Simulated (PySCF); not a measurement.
Gas-phase reaction: InBr + 2 H ⇌ InH + HBr

Energies from PySCF, thermal terms from the rigid-rotor harmonic-oscillator model, ideal gas at 1 bar. † marks an energy on the PBE0/def2-TZVP geometry and frequencies. MP2 and CCSD(T) freeze the core. Open shells (unrestricted): H (multiplicity 2); the rest are closed-shell singlets. In: scalar-relativistic def2 core potential, no spin-orbit coupling. Br: all electrons, no relativistic terms. InH: computed as isolated molecules; such fragments, hydroxides, amides, oligomers or adducts are transient or little studied in the gas. MP2 isn't extrapolated to the basis-set limit; its ΔH°(298 K) is -188.0 kJ in def2-SVP and -197.7 kJ in def2-TZVPP. CCSD(T) isn't extrapolated to the basis-set limit; its ΔH°(298 K) is -223.9 kJ in def2-SVP and -235.1 kJ in def2-TZVPP. The harmonic model lacks anharmonicity and excited electronic states, which grow with temperature; levels with a mode under 35 cm⁻¹ are left out.

ΔH° and ΔS° at 298 K: CCSD(T)/def2-TZVPP† -235 kJ, -83 J/K; M06-2X/def2-TZVP† -208 kJ, -83 J/K; MP2/def2-TZVPP† -198 kJ, -83 J/K.

Question: With the heat capacities included, give log10 K (1 bar) at 500, 800, 1400, 2000, 2500 K from CCSD(T)/def2-TZVPP†, M06-2X/def2-TZVP†, MP2/def2-TZVPP†.

Answer: 
```
T (K)  CCSD(T)/def2-TZVPP†  M06-2X/def2-TZVP†  MP2/def2-TZVPP†
-----  -------------------  -----------------  ---------------
500                   20.1               17.3             16.2
800                   10.7                8.9              8.2
1400                   3.8                2.8              2.4
2000                   0.9                0.2              0.0
2500                  -0.4               -1.0             -1.2
```
